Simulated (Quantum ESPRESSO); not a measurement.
Field gradients of KRb2LaCl6 from PBE PAW (JTH datasets; density from pw.x of a modified build of Quantum ESPRESSO, gradients reconstructed from it by a script), 30 Ha, k-mesh 4×4×4 through Γ:

```xyz
10
Lattice="0.0000 5.7746 5.7746 5.7746 0.0000 5.7746 5.7746 5.7746 0.0000" Properties=species:S:1:pos:R:3 pbc="T T T"
K      5.7746     5.7746     5.7746
Rb     8.6618     8.6618     8.6618
Rb     2.8873     2.8873     2.8873
La     0.0000     0.0000     0.0000
Cl     2.7686     5.7746     5.7746
Cl     8.7806     5.7746     5.7746
Cl     5.7746     2.7686     5.7746
Cl     5.7746     8.7806     5.7746
Cl     5.7746     5.7746     2.7686
Cl     5.7746     5.7746     8.7806
```
The geometry is a computed Materials Project entry, not a measured one. It is KRb2LaCl6 in Fm-3m; whether this form has been observed was not checked. Stability against distortions was not tested. The run has no spin polarisation.

Vzz is the sum of three terms, each taken along its main axis: the smooth valence density, the ions (nucleus and frozen core) with the augmentation charges of all other spheres, and the all-electron minus smooth density in the atom's own sphere. The split hangs on the datasets.  Cores are frozen. Against all-electron runs on small test molecules, this scheme's |Vzz| missed by −3 to −9 % on Cl.

| site | smooth valence density | ions and other spheres | own sphere | Vzz (a.u.) |
|---|---|---|---|---|
| Cl (atoms 5, 6, 7, 8, 9, 10) | -0.243 | 0.245 | ? | ? |

**Question.** What belongs in the gaps?

**Answer.** 
- Cl (atoms 5, 6, 7, 8, 9, 10), own sphere: 0.106
- Cl (atoms 5, 6, 7, 8, 9, 10), Vzz (a.u.): 0.107
